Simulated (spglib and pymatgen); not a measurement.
DyB4Mo: a form to analyse

```
DyB4Mo
1.0
    6.02009     0.00000     0.00000
    0.00000    11.62813     0.00000
    0.00000     0.00000     3.62077
Dy B Mo
4 16 4
Direct
  0.12748   0.14957   0.00000
  0.87252   0.85043   0.00000
  0.62748   0.35043   0.00000
  0.37252   0.64957   0.00000
  0.47648   0.19335   0.50000
  0.52352   0.80665   0.50000
  0.97648   0.30665   0.50000
  0.02352   0.69335   0.50000
  0.28653   0.31405   0.50000
  0.71347   0.68595   0.50000
  0.78653   0.18595   0.50000
  0.21347   0.81405   0.50000
  0.36635   0.46811   0.50000
  0.63365   0.53189   0.50000
  0.86635   0.03189   0.50000
  0.13365   0.96811   0.50000
  0.38617   0.04743   0.50000
  0.61383   0.95257   0.50000
  0.88617   0.45257   0.50000
  0.11383   0.54743   0.50000
  0.12899   0.41690   0.00000
  0.87101   0.58310   0.00000
  0.62899   0.08310   0.00000
  0.37101   0.91690   0.00000
```

Task: Give the reciprocal lattice vectors (with 2π) and the volume of the Brillouin zone.

Result: rows in 1/Å:
```
1.0437  0.0000  0.0000
0.0000  0.5403  0.0000
0.0000  0.0000  1.7353
```

Zone volume 0.9786 Å⁻³.

Task: Reduce the Γ-centred 6×4×10 Monkhorst–Pack mesh by symmetry and time reversal: how many points are left?

Result: 72 of 240.

Structure: Materials Project mp-864993, relaxed with DFT. Analysis: spglib and pymatgen, 0.01 Å.
